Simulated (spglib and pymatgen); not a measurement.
**Sm₂Ga₂Co₅ structure problem**

```cif
data_Co30Ga12Sm12
_chemical_formula_sum 'Sm12 Ga12 Co30'
_space_group_name_H-M_alt 'R-3m :H'
_space_group_IT_number 166
_space_group_name_Hall '-R 3 2"'
_cell_length_a 5.24852
_cell_length_b 5.24852
_cell_length_c 34.94926
_cell_angle_alpha 90.000
_cell_angle_beta 90.000
_cell_angle_gamma 120.000
loop_
_atom_site_label
_atom_site_type_symbol
_atom_site_symmetry_multiplicity
_atom_site_Wyckoff_symbol
_atom_site_fract_x
_atom_site_fract_y
_atom_site_fract_z
_atom_site_occupancy
Sm1 Sm 6 c 0.00000 0.00000 0.04936 1
Sm2 Sm 6 c 0.00000 0.00000 0.14733 1
Ga1 Ga 6 c 0.00000 0.00000 0.27803 1
Ga2 Ga 6 c 0.00000 0.00000 0.38819 1
Co1 Co 3 b 0.00000 0.00000 0.50000 1
Co2 Co 9 e 0.00000 0.50000 0.00000 1
Co3 Co 18 h 0.00215 0.50107 0.11081 1
```

Q: Compute the powder pattern for Ag Kα radiation (λ = 0.560885 Å).

A: Simulated powder pattern, Ag Kα, λ = 0.560885 Å (kinematic, ideal powder, no thermal factors, no anomalous dispersion; the 30 strongest lines at most, above 1 %, up to 2θ = 30°):

```
2θ (°)  I/Imax (%)                      hkl
------  ----------  -----------------------
11.62           32              (1 0 -1 10)
12.27           53               (1 1 -2 0)
12.36           25              (0 1 -1 11)
14.21           33               (0 2 -2 1)
14.30          7.8               (2 0 -2 2)
14.65          4.5               (0 2 -2 4)
14.73          3.9              (0 1 -1 14)
14.82          100               (1 1 -2 9)
15.58          8.2               (0 2 -2 7)
15.99           14               (2 0 -2 8)
16.54          7.9              (1 1 -2 12)
16.61           12               (0 0 0 18)
17.22          8.8              (0 1 -1 17)
19.80          4.6              (0 1 -1 20)
20.96           12              (2 1 -3 10)
21.33           12               (3 0 -3 0)
21.39           11              (1 2 -3 11)
22.62          6.5              (0 2 -2 19)
22.92           28    (0 3 -3 9)+(3 0 -3 9)
23.02           13              (1 1 -2 21)
23.36          8.7              (2 0 -2 20)
24.57          5.7              (1 2 -3 17)
24.68           27               (2 2 -4 0)
27.36          5.5              (1 3 -4 10)
27.69          4.8              (3 1 -4 11)
28.06          4.0              (2 0 -2 26)
28.59          3.9               (4 0 -4 1)
28.99          6.0  (0 3 -3 21)+(3 0 -3 21)
29.70          4.5  (0 2 -2 28)+(1 0 -1 31)
29.90           11              (2 2 -4 18)
```

The structure is the DFT-relaxed one (GGA, GGA+U or r2SCAN) of Materials Project entry mp-1188855. By spglib and pymatgen, symprec 0.01 Å.
